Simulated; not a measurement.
AlF, SMILES [F][Al] (connectivity only; charge and spin as stated), neutral, multiplicity 1.

The structure is a stationary point at PBE0-D3(BJ)/def2-TZVPD.

Two levels are set side by side: PBE/def2-TZVPD and ωB97X-V/def2-TZVPD. Energy differences of separate SCF runs at the same geometry; the states with an electron removed or added have multiplicity 2 and 2. Differences are taken from unrounded values.

| quantity | PBE |
|---|---|
| vertical ionisation energy (eV) | 9.62 |
| vertical singlet–triplet gap (eV) | 3.20 |

### Question
These are the PBE values. What does ωB97X-V give? (An estimate is asked for; the answer gives what the named calculation found.)

### Answer

| quantity | ωB97X-V | PBE minus ωB97X-V |
|---|---|---|
| vertical ionisation energy (eV) | 9.69 | -0.06 |
| vertical singlet–triplet gap (eV) | 3.34 | -0.14 |
